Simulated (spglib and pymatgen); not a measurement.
```
CELL_PARAMETERS angstrom
      4.90188     0.00000     0.00000
     -1.93393     6.66919     0.00000
     -0.68501    -0.55985     8.16668
ATOMIC_POSITIONS crystal
  Mg 0.00000 0.50000 0.00000
  Mg 0.50000 0.00000 0.50000
  S  0.50590 0.64590 0.76750
  S  0.49410 0.35410 0.23250
  S  0.13090 0.25050 0.68810
  S  0.86910 0.74950 0.31190
  O  0.73300 0.56050 0.81620
  O  0.26700 0.43950 0.18380
  O  0.34330 0.68120 0.89810
  O  0.65670 0.31880 0.10190
  O  0.59080 0.81110 0.66650
  O  0.40920 0.18890 0.33350
  O  0.28450 0.47810 0.63820
  O  0.71550 0.52190 0.36180
  O  0.89730 0.19140 0.56210
  O  0.10270 0.80860 0.43790
  O  0.34000 0.14180 0.67880
  O  0.66000 0.85820 0.32120
  O  0.05310 0.27090 0.85190
  O  0.94690 0.72910 0.14810
```

Task: Convert this structure to an XYZ file.

Result: 
```xyz
20
Lattice="4.9019 0.0000 0.0000 -1.9339 6.6692 0.0000 -0.6850 -0.5599 8.1667" Properties=species:S:1:pos:R:3 pbc="T T T"
Mg    -0.9670     3.3346     0.0000
Mg     2.1084    -0.2799     4.0833
S      0.7050     3.8779     6.2679
S      1.5779     2.2314     1.8988
S     -0.3141     1.2854     5.6195
S      2.5971     4.8239     2.5472
O      1.9500     3.2811     6.6656
O      0.3329     2.8282     1.5010
O     -0.2498     4.0402     7.3345
O      2.5327     2.0691     0.8322
O      0.8709     5.0362     5.4431
O      1.4121     1.0731     2.7236
O      0.0328     2.8312     5.2120
O      2.2501     3.2781     2.9547
O      3.6433     0.9618     4.5905
O     -1.3603     5.1475     3.5762
O      0.9274     0.5657     5.5435
O      1.3555     5.5437     2.6231
O     -0.8472     1.3297     6.9572
O      3.1301     4.7796     1.2095
```

The structure is the DFT-relaxed one (GGA, GGA+U or r2SCAN) of Materials Project entry mp-1020122. Analysis: spglib and pymatgen, 0.01 Å.
